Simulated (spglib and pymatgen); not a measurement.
An unreduced description of a crystal follows.

```yaml
crystal:
  lattice:
    - [8.26186, 0.00000, 0.00000]
    - [0.00000, 0.00000, -5.39527]
    - [-8.26186, 8.26186, 0.00000]
  atoms:
    - { symbol: Co, position: [0.71511, 0.06743, 0.07841] }
    - { symbol: Co, position: [0.71511, 0.06743, 0.57841] }
    - { symbol: Ge, position: [0.92941, 0.01893, 0.43556] }
    - { symbol: Ge, position: [0.21511, 0.11593, 0.22126] }
    - { symbol: Ge, position: [0.21511, 0.11593, 0.93556] }
    - { symbol: Ge, position: [0.50081, 0.01893, 0.72126] }
    - { symbol: O, position: [0.61811, 0.85913, 0.66031] }
    - { symbol: O, position: [0.81211, 0.85913, 0.25731] }
    - { symbol: O, position: [0.21511, 0.79333, 0.21696] }
    - { symbol: O, position: [0.97591, 0.27573, 0.75731] }
    - { symbol: O, position: [0.81211, 0.85913, 0.49651] }
    - { symbol: O, position: [0.49221, 0.34153, 0.71696] }
    - { symbol: O, position: [0.45431, 0.27573, 0.99651] }
    - { symbol: O, position: [0.97591, 0.27573, 0.16031] }
    - { symbol: O, position: [0.93801, 0.34153, 0.43986] }
    - { symbol: O, position: [0.21511, 0.88303, 0.57841] }
    - { symbol: O, position: [0.61811, 0.85913, 0.89951] }
    - { symbol: O, position: [0.45431, 0.27573, 0.39951] }
    - { symbol: O, position: [0.21511, 0.79333, 0.93986] }
    - { symbol: O, position: [0.21511, 0.25183, 0.07841] }
    - { symbol: Sr, position: [0.54651, 0.57453, 0.24411] }
    - { symbol: Sr, position: [0.88371, 0.57453, 0.91271] }
    - { symbol: Sr, position: [0.21511, 0.56033, 0.74411] }
    - { symbol: Sr, position: [0.21511, 0.56033, 0.41271] }
```

Task: Determine the space group and list the independent atoms.

Result: Tetragonal, point group -42m, Pearson symbol tP24; the primitive cell holds 24 atoms. Sites, in one of the equivalent choices of origin:

Space group P-42₁m (No. 113); a = b = 8.262 Å, c = 5.395 Å, α = β = γ = 90.00°

```csv
atom,site,symmetry,x,y,z
Sr,4e,..m,0.3343,0.1657,0.0071
Co,2b,-4..,0.5000,0.5000,0.5000
Ge,4e,..m,0.1428,0.3572,0.4515
O,2c,2.mm,0.0000,0.5000,0.3156
O,4e,..m,0.6385,0.1386,0.2259
O,8f,1,0.0819,0.1789,0.2917
```

Structure: Materials Project mp-1191317, relaxed with DFT. Worked out with spglib and pymatgen to 0.01 Å.
